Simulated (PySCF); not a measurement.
Gas-phase reaction: 2 SbCl5 ⇌ 2 Sb + 5 Cl2

Energies from PySCF (xtb for GFN2), thermal terms from the rigid-rotor harmonic-oscillator model, ideal gas at 1 bar. † marks an energy on the PBE0/def2-TZVP geometry and frequencies; other levels use their own. MP2 freezes the core. Open shells (unrestricted): Sb (multiplicity 4); the rest are closed-shell singlets. GFN2 has no spin-polarisation term. Sb: scalar-relativistic def2 core potential, no spin-orbit coupling. MP2 isn't extrapolated to the basis-set limit.

```csv
level,"ΔH°(298 K), kJ"
BLYP/def2-TZVP†,?
GFN2-xTB,1340
HF/def2-TZVP†,?
MP2/def2-SVP†,1290
MP2/def2-TZVPP†,?
PBE/def2-TZVP†,1296
PBE0/def2-QZVP†,?
PBE0/def2-SVP†,1339
ωB97X-V/def2-TZVP†,1393
```

Q: Fill in the missing entries.

A: 
- BLYP/def2-TZVP†, ΔH°(298 K), kJ: 1202
- HF/def2-TZVP†, ΔH°(298 K), kJ: 995
- MP2/def2-TZVPP†, ΔH°(298 K), kJ: 1334
- PBE0/def2-QZVP†, ΔH°(298 K), kJ: 1309
